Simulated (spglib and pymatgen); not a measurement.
HoScS3 structure problem

Given:

```
HoScS3
1.0
    6.99190     0.00000     0.00000
    0.00000     6.36995     0.00000
    0.00000     0.00000     9.53923
Ho Sc S
4 4 12
Cartesian
  4.20143   2.92355   4.69416
  2.79047   3.44640   9.46377
  6.28642   6.10853   9.46377
  0.70548   0.26142   4.69416
  3.52476   6.34485   7.04157
  3.46714   0.02510   2.27196
  6.96309   3.15988   2.27196
  0.02881   3.21007   7.04157
  5.68714   1.11047   3.00171
  1.30476   5.25948   7.77132
  4.80071   4.29545   7.77132
  2.19119   2.07450   3.00171
  5.72217   1.12939   6.39596
  1.26973   5.24056   1.62634
  4.76568   4.31437   1.62634
  2.22622   2.05558   6.39596
  3.83813   0.92817   9.43983
  3.15377   5.44178   4.67022
  6.64972   4.11314   4.67022
  0.34218   2.25681   9.43983
```

Task: Reduce this cell to its standard setting and name the space group.

Result: Orthorhombic, point group mm2, Pearson symbol oP20; the primitive cell holds 20 atoms. Sites, in one of the equivalent choices of origin:

Space group Pna2₁ (No. 33); a = 6.9919 Å, b = 6.3700 Å, c = 9.5392 Å, α = β = γ = 90.00°

| atom | site | symmetry | x | y | z |
|---|---|---|---|---|---|
| Ho | 4a | 1 | 0.1009 | 0.0410 | 0.4921 |
| Sc | 4a | 1 | 0.4959 | 0.0039 | 0.2382 |
| S | 4a | 1 | 0.3134 | 0.3257 | 0.3147 |
| S | 4a | 1 | 0.1816 | 0.8227 | 0.1705 |
| S | 4a | 1 | 0.0489 | 0.3543 | 0.9896 |

Structure: Materials Project mp-1189393, relaxed with DFT. Analysis: spglib and pymatgen, 0.01 Å.
